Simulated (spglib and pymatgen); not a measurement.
**DyNiSn in Pnma**

Space group Pnma (No. 62); a = 7.100 Å, b = 4.446 Å, c = 7.631 Å, α = β = γ = 90.00°

```
atom  site  symmetry       x       y       z
----  ----  --------  ------  ------  ------
Dy      4c       .m.  0.4865  0.2500  0.2021
Ni      4c       .m.  0.2007  0.2500  0.9152
Sn      4c       .m.  0.1894  0.7500  0.0866
```

Task: Expand the sites to the full conventional cell.

Result: 12 atoms, in fractional coordinates:

```tsv
atom	x	y	z
Dy	0.0135	0.7500	0.7021
Dy	0.4865	0.2500	0.2021
Dy	0.5135	0.7500	0.7979
Dy	0.9865	0.2500	0.2979
Ni	0.2007	0.2500	0.9152
Ni	0.2993	0.7500	0.4152
Ni	0.7007	0.2500	0.5848
Ni	0.7993	0.7500	0.0848
Sn	0.1894	0.7500	0.0866
Sn	0.3106	0.2500	0.5866
Sn	0.6894	0.7500	0.4134
Sn	0.8106	0.2500	0.9134
```

The structure is the DFT-relaxed one (GGA, GGA+U or r2SCAN) of Materials Project entry mp-510152. Worked out with spglib and pymatgen to 0.01 Å.
